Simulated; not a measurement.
**CaSiSe3 (built on the sites of a database entry of CaSiO3): the cell at rest**

Wanted: the relaxed cell of CaSiSe3 (built on the sites of a database entry of CaSiO3).

Main program and level: unnamed code; DFT PBEsol, scalar-relativistic, plane waves, PAW.

The structure was built from a prototype and need not be the compound's stable phase.

## (1) The starting structure

Symmetry: Pm-3m, No. 221, cubic system. Conventional cell: a = 4.064 Å, b = 4.064 Å, c = 4.064 Å, α = 90.00°, β = 90.00°, γ = 90.00°. Ca has 12 Se at 2.87 Å and 8 Si at 3.52 Å nearest. Nearest to Si lie 6 Se at 2.03 Å and 8 Ca at 3.52 Å. Nearest to Se lie 2 Si at 2.03 Å and 4 Ca at 2.87 Å. Farther neighbours and most contacts between anions are not listed.

## (2) A coarse first look

First a cheap look: the gap decides the mesh and the occupations, the pressure tells how far the cell has to move.

The input, input.yaml:

```yaml
crystal:
  lattice:
    - [4.06398, 0.0, 0.0]
    - [0.0, 4.06398, 0.0]
    - [0.0, 0.0, 4.06398]
  atoms:
    - { symbol: Ca, position: [0.5, 0.5, 0.5] }
    - { symbol: Si, position: [0.0, 0.0, 0.0] }
    - { symbol: Se, position: [0.0, 0.5, 0.0] }
    - { symbol: Se, position: [0.0, 0.0, 0.5] }
    - { symbol: Se, position: [0.5, 0.0, 0.0] }
kpoints:
  mp_grid: { grid: [4, 4, 4] }
hamiltonian:
  xc: pbesol
scf:
  occupations: { method: gaussian, width: 0.1 }
output:
  forces: true
  stress: true
  eigenvalues: true
```

Launch:

```console
dft run input.yaml --threads 8 --pin off --max-ram 14336MiB --backend cpu --events-out ev --progress --plain --runs-dir out
```

Numbers of over 12 decimals in the logs are rounded to 6 here.

Log:

```text
Engine: dft, x86_64-unknown-linux-gnu
Pseudopotentials: kind: paw
Pseudopotential: Ca, paw, valence charge 10, recommended cutoff 420 eV (normal), Ca.paw
Pseudopotential: Si, paw, valence charge 4, recommended cutoff 420 eV (normal), Si.paw
Pseudopotential: Se, paw, valence charge 16, recommended cutoff 420 eV (normal), Se.paw
Functional definition: PBEsol
  exchange = pbesol_x
[...]
k-point 0: bands = [... 27 lower, 15.6646, 15.6646, 16.9010, 16.9010, 16.9010, 18.6574, 18.6574, 18.6574, ... 2 higher]
  k-point 1: bands = [... 27 lower, 14.1677, 15.0649, 16.0685, 16.1873, 16.1873, 19.1188, 19.9902, 21.2353, ... 2 higher]
  k-point 2: bands = [... 27 lower, 13.1744, 13.7375, 15.7821, 15.7821, 19.4479, 19.7867, 20.3506, 20.5435, ... 2 higher]
  k-point 9: bands = [... 27 lower, 15.4524, 19.0900, 19.4242, 19.4242, 19.4242, 20.6885, 20.6885, 20.6885, ... 2 higher]
[key lines of the parts left out:]
SCF converged after 6 iterations
Free energy (F): -18681.417732 eV
Fermi energy:    17.232485 eV
P = ⅓ Tr σ = 103.5835 GPa (1035.835 kbar)
```

Run time: 1.2 s. Hardware: 8 threads of Intel Xeon 6975P-C (Granite Rapids), shared host; peak memory 0.46 GiB; 2.3 s of CPU time.

Numbers from this step:

```yaml
pressure: 103.6 GPa
volume_per_atom: 13.42 Å³
gap_on_the_k_mesh: 0 eV
```

The coarse mesh shows no gap and a pressure of 103.6 GPa.

## (3) Coarse relaxation

The start is far from rest, so a relaxation with loose tolerances brings it close first.

input.yaml: that of step 2 with these lines changed.

```diff
@@ -12,3 +12,3 @@
 kpoints:
-  mp_grid: { grid: [4, 4, 4] }
+  mp_grid: { grid: [6, 6, 6] }
 hamiltonian:
@@ -21 +21,6 @@
   eigenvalues: true
+relax:
+  adjacent_minimum: "off"
+  f_tol: 0.05
+  max_steps: 80
+  cell: { stress_tol: 0.5 }
```

Log:

```text
[...]
Crystal: 5 atoms, lattice volume = 67.120 Å³
Basis set: ecut = 420 eV, 1357 PW (Γ), exchange–correlation on 60×60×60 points (8 copies of the dense FFT grid, shifted against one another)
Bands: 38, of which v1, the nominal top of the filled ones, is band 31 counted from 1 (30 counted from 0)
Symmetry: 48 space group operations
[...]
k-points: 20 of 216
[...]
F+E_penalty+E_count = -18690.97145846 eV   max|allowed force component| = 5.930e-30 eV/Å   (the final SCF, on the basis selected at the relaxed cell)
  cell:  # Å, volume = 113.5772 Å³
    - [4.842806, 0, 0]
    - [0, 4.842806, 0]
    - [0, 0, 4.842806]
  atoms:
    - { symbol: Ca, position: [0.5, 0.5, 0.5] }
    - { symbol: Si, position: [0, 0, 0] }
    - { symbol: Se, position: [0, 0.5, 0] }
    - { symbol: Se, position: [0, 0, 0.5] }
    - { symbol: Se, position: [0.5, 0, 0] }
[key lines of the parts left out:]
SCF converged after 4 iterations
Free energy (F): -18690.971458 eV
Fermi energy:    8.549345 eV
P = ⅓ Tr σ = 0.3760 GPa (3.760 kbar)
```

It took 4.2 s on 8 threads; peak memory 0.64 GiB; 25 s of CPU time.

The steps of the relaxation:

```csv
step,energy less that of the first step (eV),largest force component (eV/Å),pressure (GPa),volume (Å³)
1,0.0000,0.0000,103.94,67.12
2,-4.9966,0.0000,56.19,77.42
3,-7.8343,0.0000,27.13,88.73
4,-9.1734,0.0000,9.29,101.09
5,-9.4469,0.0000,-0.97,112.59
6,-9.4510,0.0000,0.04,111.25
7*,-9.5637,0.0000,1.76,111.25
8,-9.5789,0.0000,0.38,113.58
9*,-9.5791,0.0000,0.38,113.58
```

Relaxation steps marked * repeat the geometry before them on a plane-wave basis chosen anew for their cell, so energy and pressure can jump there.

The run keeps the 48 symmetry operations that it works with, so distortions that break them were not tested.

```csv
cell as run,before,after,change
a (Å),4.064,4.843,+19.2 %
b (Å),4.064,4.843,+19.2 %
c (Å),4.064,4.843,+19.2 %
volume (Å³/atom),13.42,22.72,+69.2 %
```

Final coordinates:

```xyz
5
Lattice="4.8428 0.0000 0.0000 0.0000 4.8428 0.0000 0.0000 0.0000 4.8428" Properties=species:S:1:pos:R:3 pbc="T T T"
Ca    2.4214    2.4214    2.4214
Si    0.0000    0.0000    0.0000
Se    0.0000    2.4214    0.0000
Se    0.0000    0.0000    2.4214
Se    2.4214    0.0000    0.0000
```

Numbers from this step:

| Quantity | Value |
| --- | --- |
| pressure | 0.3760 GPa |
| volume per atom | 22.72 Å³ |

In this step the volume went from 13.42 to 22.72 Å³/atom.

## (4) Relaxation

The cell and atoms are relaxed, since residual forces and stress would shift the frequencies.

The input, input.yaml:

```yaml
crystal:
  lattice:
    - [4.8428056666, 0.0, 0.0]
    - [0.0, 4.8428056666, 0.0]
    - [0.0, 0.0, 4.8428056666]
  atoms:
    - { symbol: Ca, position: [0.5, 0.5, 0.5] }
    - { symbol: Si, position: [0.0, 0.0, 0.0] }
    - { symbol: Se, position: [0.0, 0.5, 0.0] }
    - { symbol: Se, position: [0.0, 0.0, 0.5] }
    - { symbol: Se, position: [0.5, 0.0, 0.0] }
kpoints:
  mp_grid: { grid: [8, 8, 8] }
hamiltonian:
  xc: pbesol
scf:
  occupations: { method: gaussian, width: 0.1 }
output:
  forces: true
  stress: true
  eigenvalues: true
  write_density: true
  write_potential: true
  elf: true
  volumetric_format: npy
relax:
  adjacent_minimum: "off"
  f_tol: 0.005
  max_steps: 80
  cell: { stress_tol: 0.05 }
```

Log:

```text
[...]
Crystal: 5 atoms, lattice volume = 113.577 Å³
Basis set: ecut = 420 eV, 2205 PW (Γ), exchange–correlation on 72×72×72 points (8 copies of the dense FFT grid, shifted against one another)
Bands: 38, of which v1, the nominal top of the filled ones, is band 31 counted from 1 (30 counted from 0)
Symmetry: 48 space group operations
[...]
k-points: 35 of 512
[...]
SCF iter   1: F=—  HF=-18691.017825 eV  |F-HF|=—  |Δ(HF+E_count)|=         —  Δρ=3.96e-3  dr2=3.05e-2  ethr=1.77e-3  ⟨swp⟩=7.5  Hψ=5970  notcnv=0  defer=1
[...]
SCF iter   7: F=-18691.008558 eV  HF=-18691.008559 eV  |F-HF|=1.91e-8  |Δ(HF+E_count)|=   7.16e-7  Δρ=7.66e-6  dr2=8.99e-8  ethr=1.61e-10  ⟨swp⟩=10.9  Hψ=9605  notcnv=0
SCF 1 converged in 7 iterations: F = -18691.008558 eV  dr2 = 8.99e-8
[...]
relax step   1: F+E_penalty+E_count = -18691.00855849 eV  Δ(F+E_penalty+E_count) = +0.000e0 eV  max|allowed force component| = 3.497e-30 eV/Å  Δτ_max = 0.0000 Å  P = +0.255 GPa  Ω = 113.577 Å³  (7 SCF iters, dr2 threshold 1.00e-7 eV, accepted)
Crystal: 5 atoms, lattice volume = 113.981 Å³
[...]
SCF iter   5: F=-18691.008884 eV  HF=-18691.008884 eV  |F-HF|=5.56e-9  |Δ(HF+E_count)|=   1.59e-7  Δρ=5.05e-6  dr2=3.00e-8  ethr=2.61e-10  ⟨swp⟩=9.4  Hψ=9981  notcnv=0
SCF 2 converged in 5 iterations: F = -18691.008884 eV  dr2 = 3.00e-8
[...]
relax step   2: F+E_penalty+E_count = -18691.00888355 eV  Δ(F+E_penalty+E_count) = -3.251e-4 eV  max|allowed force component| = 4.102e-30 eV/Å  Δτ_max = 0.0000 Å  P = +0.030 GPa  Ω = 113.981 Å³  energy of the carried Pulay correction = -3.370e-5 eV  (5 SCF iters, dr2 threshold 1.62e-7 eV, accepted)
[...]
SCF iter   6: F=-18691.008914 eV  HF=-18691.008914 eV  |F-HF|=0.00e0  |Δ(HF+E_count)|=  5.46e-11  Δρ=7.53e-8  dr2=6.03e-12  ethr=1.00e-12  ⟨swp⟩=6.5  Hψ=6107  notcnv=0
SCF 3 converged in 6 iterations: F = -18691.008914 eV  dr2 = 6.03e-12
relax step   3: F+E_penalty+E_count = -18691.00891399 eV  Δ(F+E_penalty+E_count) = -3.044e-5 eV  max|allowed force component| = 1.622e-29 eV/Å  Δτ_max = 0.0000 Å  P = +0.031 GPa  Ω = 113.981 Å³  stress off target by 3.05e-2 GPa  SCF on the basis re-selected at this cell (its energy is not comparable with the rows above)  (6 SCF iters)
[...]
SCF converged after 6 iterations
Free energy (F): -18691.008914 eV
[...]
Internal energy: -18690.996315 eV  (E = F + TS)
E sigma→0 (E₀):  -18691.002614 eV
Entropy (-TS):   -0.012599 eV (-2.520 meV/atom)
Fermi energy:    8.580103 eV
[...]
--- Stress (GPa, compression-positive) ---
        0.030523      -0.000000       0.000000
       -0.000000       0.030523      -0.000000
        0.000000      -0.000000       0.030523
  P = ⅓ Tr σ = 0.0305 GPa (0.305 kbar)
--- Band table (eV; the first three rows and the last of 35) ---
  k-point 0: bands = [... 27 lower, 7.4494, 7.4494, 7.7393, 7.7393, 7.7393, 10.8446, 10.8801, 10.8801, ... 3 higher]
  k-point 1: bands = [... 27 lower, 7.2670, 7.2670, 7.4927, 7.6528, 7.6528, 10.9848, 11.1879, 11.2016, ... 3 higher]
  k-point 2: bands = [... 27 lower, 6.8063, 6.8744, 7.3620, 7.5536, 7.5536, 11.2720, 11.3561, 11.8514, ... 3 higher]
  k-point 34: bands = [... 27 lower, 7.0687, 9.1722, 9.1722, 9.1722, 10.2897, 10.3525, 10.3525, 10.3525, ... 3 higher]
--- Relaxed structure (2 steps of the walk, 2 accepted, 1 SCFs on fresh bases) ---
[...]
cell:  # Å, volume = 113.9812 Å³
    - [4.848541, 0, 0]
    - [0, 4.848541, 0.0]
    - [0, 0.0, 4.848541]
  atoms:
    - { symbol: Ca, position: [0.5, 0.5, 0.5] }
    - { symbol: Si, position: [0, 0, 0] }
    - { symbol: Se, position: [0, 0.5, 0] }
    - { symbol: Se, position: [0, 0, 0.5] }
    - { symbol: Se, position: [0.5, 0, 0] }
```

Wall time 2.7 s (8 threads); peak memory 0.69 GiB.

Step by step:

```csv
step,energy less that of the first step (eV),largest force component (eV/Å),pressure (GPa),volume (Å³)
1,0.0000,0.0000,0.25,113.58
2,-0.0003,0.0000,0.03,113.98
3*,-0.0004,0.0000,0.03,113.98
```

Relaxation steps marked * repeat the geometry before them on a plane-wave basis chosen anew for their cell, so energy and pressure can jump there.

Forces are held to the 48 operations that the run works with; a distortion that breaks them can't arise in this run.

```csv
"conventional cell, symmetrised",before,after,change
a (Å),4.843,4.849,+0.1 %
b (Å),4.843,4.849,+0.1 %
c (Å),4.843,4.849,+0.1 %
volume (Å³/atom),22.72,22.80,+0.4 %
```

This step gave:

```
pressure        : 0.03052 GPa
volume per atom : 22.80 Å³
```

Valence density in the ac plane at fractional y = 0.000, with atoms of Si and Se within 0.2 Å of it. It is the smooth field of the valence electrons, not physical close to the nuclei.

Ten steps, logarithmic in the rise over the least value, from '_' (0 e/Å³) to '@' (33 e/Å³), each cell a mean:
```
__......::==%%%%**--......__
..........::==++--::........
......____..::::....____....
::....__________________....
--::..________________..::--
##++::..______________..--**
@@##--..______________::++%%
@@**--..______________::==%%
++--::..______________..::==
::::..__________________..::
......____........______....
..........::----::..........
........::--**##++::........
__......::++@@@@##--::....__
```
Columns run along a (4.8 Å), rows up along c (4.8 Å). Atoms in or near the plane, at fractional coordinates: Si at (0.00, 0.00), Se at (0.00, 0.50), Se at (0.50, 0.00).

ELF in the ac plane at fractional y = 0.000, with atoms of Si and Se within 0.2 Å of it. It is the smooth field of the valence electrons, not physical close to the nuclei.

Ten even steps from '0' (0.04) to '9' (0.80), each cell a mean:
```
44888853698864
76657998986666
97424899963368
97521478621368
99751133212689
58984100026996
16996100038983
37995100037995
78862011114898
98631256411478
97423699852258
87546899975468
45778876897764
64899731599974
```
Columns run along a (4.8 Å), rows up along c (4.8 Å). Atoms in or near the plane, at fractional coordinates: Si at (0.00, 0.00), Se at (0.00, 0.50), Se at (0.50, 0.00).

Electrostatic potential energy in the ac plane at fractional y = 0.000, with atoms of Si and Se within 0.2 Å of it. With pseudopotentials it is smooth inside the atoms' cores, unlike the true potential.

Ten even steps from '_' (-48 eV) to '@' (13 eV), each cell a mean:
```
__..++%%##**####****%%##--__
--++##%%%%********##%%%%**--
##%%%%@@@@%%####%%@@@@@@%%##
%%%%@@@@@@@@@@@@@@@@@@@@%%%%
****%%@@@@@@@@@@@@@@@@@@##**
##****@@@@@@@@@@@@@@@@%%****
%%##**%%@@@@@@@@@@@@@@##**##
##****%%@@@@@@@@@@@@@@##**##
****##@@@@@@@@@@@@@@@@%%****
##%%@@@@@@@@@@@@@@@@@@@@%%##
%%%%@@@@@@@@%%%%@@@@@@@@%%%%
++**%%@@@@##******%%@@%%##++
__::**%%%%****##****%%%%++..
____++%%##**##%%##**%%##--__
```
Columns run along a (4.8 Å; values clipped at the 3rd and 97th percentile), rows up along c (4.8 Å). Atoms in or near the plane, at fractional coordinates: Si at (0.00, 0.00), Se at (0.00, 0.50), Se at (0.50, 0.00).

In this step the volume went from 22.72 to 22.80 Å³/atom.

## (5) Relaxing to small forces for the phonons

Phonons need a cell at rest on their own settings, so the relaxation is repeated with tight tolerances on forces and stress, using the mesh and the filling of the phonon run that follows.

The input, input.yaml:

```yaml
crystal:
  lattice:
    - [4.8485413902, 0.0, 0.0]
    - [0.0, 4.8485413902, 0.0]
    - [0.0, 0.0, 4.8485413902]
  atoms:
    - { symbol: Ca, position: [0.5, 0.5, 0.5] }
    - { symbol: Si, position: [0.0, 0.0, 0.0] }
    - { symbol: Se, position: [0.0, 0.5, 0.0] }
    - { symbol: Se, position: [0.0, 0.0, 0.5] }
    - { symbol: Se, position: [0.5, 0.0, 0.0] }
kpoints:
  mp_grid: { grid: [8, 8, 8] }
hamiltonian:
  xc: pbesol
scf:
  occupations: { method: methfessel_paxton, width: 0.2 }
output:
  forces: true
  stress: true
  eigenvalues: true
relax:
  adjacent_minimum: "off"
  f_tol: 0.001
  max_steps: 60
  cell: { stress_tol: 0.01 }
```

Log:

```text
[...]
Crystal: 5 atoms, lattice volume = 113.981 Å³
Basis set: ecut = 420 eV, 2205 PW (Γ), exchange–correlation on 72×72×72 points (8 copies of the dense FFT grid, shifted against one another)
Bands: 38, of which v1, the nominal top of the filled ones, is band 31 counted from 1 (30 counted from 0)
Symmetry: 48 space group operations
[...]
k-points: 35 of 512
[...]
--- Relaxed structure (2 steps of the walk, 2 accepted, 1 SCFs on fresh bases) ---
[...]
cell:  # Å, volume = 114.0148 Å³
    - [4.849018, 0, 0]
    - [0, 4.849018, 0.0]
    - [0, 0.0, 4.849018]
  atoms:
    - { symbol: Ca, position: [0.5, 0.5, 0.5] }
    - { symbol: Si, position: [0, 0, 0] }
    - { symbol: Se, position: [0, 0.5, 0] }
    - { symbol: Se, position: [0, 0, 0.5] }
    - { symbol: Se, position: [0.5, 0, 0] }
[key lines of the parts left out:]
SCF converged after 7 iterations
Free energy (F): -18691.003072 eV
Fermi energy:    8.565692 eV
P = ⅓ Tr σ = 0.0025 GPa (0.025 kbar)
```

The job ended after 2.4 s (8 threads; peak memory 0.67 GiB; 16 s of CPU time).

Little changed from the start: no atom moved by 0.005 Å and no cell edge by 0.1 %.

Numbers from this step:

| Item | Value |
| --- | --- |
| pressure | 0.002511 GPa |

The forces vanish by symmetry and the pressure is 0.003 GPa, within the tolerances set. The cell now holds 22.80 Å³/atom.

## (6) What came out

* space group after relaxation (within 0.01 Å): Pm-3m
* lattice constant a: 4.849 Å
* lattice constant b: 4.849 Å
* lattice constant c: 4.849 Å
* volume per atom: 22.8 Å³

**Reading.** The forces vanish by symmetry and the pressure is 0.003 GPa, within the tolerances set. The cell now holds 22.80 Å³/atom. The relaxation keeps the symmetry of its start, so it says nothing on stability against lower symmetry. The starting cell was built on a prototype and not taken from a measurement, so the phase need not exist.

[Logs are printed without paths, hosts, clocks, repeated set-up lines and the standing remarks that a program may print on its own settings, such as how far it seeks lower states.]

[Hosts, paths, dates, database ids (printed as entryN), source tags and the programs' standing remarks are cut or masked in the printed files.]
